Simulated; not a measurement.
Worked example: self-consistent single point of TiBiO3 (P1, 10 atoms in the cell) in the unnamed code.

Computed with PBEsol, default PAW files made with PBE (plane waves; the unnamed code).

```yaml
crystal:
  lattice:
    - [5.74021, 0.00000, 0.00000]
    - [-2.87010, 4.97117, 0.00000]
    - [0.00000, 0.00000, 4.90416]
  atoms:
    - { symbol: Bi, position: [0.35038, 0.66482, 0.73023] }
    - { symbol: Bi, position: [0.64814, 0.32513, 0.24839] }
    - { symbol: Ti, position: [0.99360, 0.99638, 0.00689] }
    - { symbol: Ti, position: [0.00070, 0.00114, 0.48540] }
    - { symbol: O, position: [0.15384, 0.29532, 0.26812] }
    - { symbol: O, position: [0.72210, 0.87177, 0.23420] }
    - { symbol: O, position: [0.13512, 0.84319, 0.25847] }
    - { symbol: O, position: [0.85525, 0.70805, 0.74748] }
    - { symbol: O, position: [0.27315, 0.13619, 0.77556] }
    - { symbol: O, position: [0.86772, 0.15801, 0.74527] }
```

Reference input (self-consistent single point, DFT, PBEsol, plane waves, default PAW files made with PBE): basis.ecutwfc = 420 eV; kpoints.mp_grid.grid = 4 4 4; kpoints.mp_grid.shift = 0.5 0.5 0.5; hamiltonian.xc = pbesol; hamiltonian.pseudopotentials = {kind: paw} (the program's default PAW files); scf.occupations.method = cold; scf.occupations.width = 0.1 eV. This run's input differs from it in these lines:

Input for the unnamed code:
```diff
@@ -17,3 +17,3 @@
 basis:
-  ecutwfc: 420.0 eV
+  ecutwfc: 250.0 eV
 kpoints:
```

Log, with long lists cut:

```
SCF iter   1: F=—  HF=-32783.416019 eV  |F-HF|=—  |Δ(HF+E_count)|=         —  Δρ=6.53e-2  dr2=3.28e0  ethr=1.77e-3  ⟨swp⟩=6.0  Hψ=6995  notcnv=0
all-band conjugate gradients solve this SCF's bands
preconditioner: auto → Kerker (q_TF=auto, 2.535 Å⁻¹)
SCF iter   2: F=—  HF=-32782.663059 eV  |F-HF|=—  |Δ(HF+E_count)|=   7.53e-1  S|Δr|=    0.00e0  Δρ=2.65e-2  dr2=5.53e-1  ethr=1.77e-3  ⟨swp⟩=2.0  Hψ=2913  notcnv=0  defer=96
   [... lines left out ...]
SCF iter   6: F=—  HF=-32782.549202 eV  |F-HF|=—  |Δ(HF+E_count)|=   1.02e-5  S|Δr|=    0.00e0  Δρ=3.73e-5  dr2=2.36e-6  ethr=1.27e-7  ⟨swp⟩=2.0  Hψ=2135  notcnv=0  defer=96
SCF iter   7: F=—  HF=-32782.549246 eV  |F-HF|=—  |Δ(HF+E_count)|=   4.42e-5  S|Δr|=    0.00e0  Δρ=1.58e-5  dr2=6.53e-7  ethr=2.62e-9  ⟨swp⟩=2.1  Hψ=3119  notcnv=0  defer=96
SCF iter   8: F=-32782.549246 eV  HF=-32782.549246 eV  |F-HF|=4.46e-8  |Δ(HF+E_count)|=   1.30e-8  S|Δr|=    0.00e0  Δρ=5.67e-6  dr2=9.87e-8  ethr=1.11e-10  ⟨swp⟩=8.2  Hψ=7212  notcnv=0
SCF 1 converged in 8 iterations: F = -32782.549246 eV  dr2 = 9.87e-8
Stability not checked (fill_not_monotonic)
Free energy (F): -32782.549246 eV
Internal energy: -32782.535369 eV  (E = F + TS)
E sigma→0 (E₀):  -32782.544620 eV
Entropy (-TS):   -0.013877 eV (-1.388 meV/atom)
Fermi energy:    11.038843 eV
--- Forces (eV/Å), atoms counted from 1 ---
  atom   1  Bi     0.07184368    -0.21941534    -0.13833218
  atom   2  Bi    -0.10931458     0.00299709    -0.07695507
  atom   3  Ti     0.70086370     0.23578924    -4.02403325
  atom   4  Ti     0.07083877    -0.33995348     4.80586766
   [... lines left out ...]
  atom  10  O     -1.93072557     0.67787373     0.15302792
--- Stress (GPa, compression-positive) ---
        7.678440       3.848893      -6.374784
        3.848893       2.408423      -4.256002
       -6.374784      -4.256003      19.792530
  P = ⅓ Tr σ = 9.9598 GPa (99.598 kbar)
  The stress holds the Pulay correction. Without it, at fixed plane waves, as pw.x and ABINIT print it: P = -72.3255 GPa
```

The run converged in 8 iterations. Against the reference run the free energy rises by 1.45 eV/atom, the pressure goes from 12.08 to 9.96 GPa and the largest force goes from 5.229 to 5.606 eV/Å.

The starting cell was generated: these elements placed on a structure prototype, without a prior relaxation; it need not be a known phase or ordering of this composition. Its atoms were displaced at random. Spin polarisation is off, so a magnetic state, if there is one, cannot be reached. Forces in this geometry exceed 1 eV/Å. The unnamed code's pressure includes its estimate of the finite-basis (Pulay) stress. Without the estimate this run gives -72.33 GPa. The cutoff lies below the one recommended for these files.
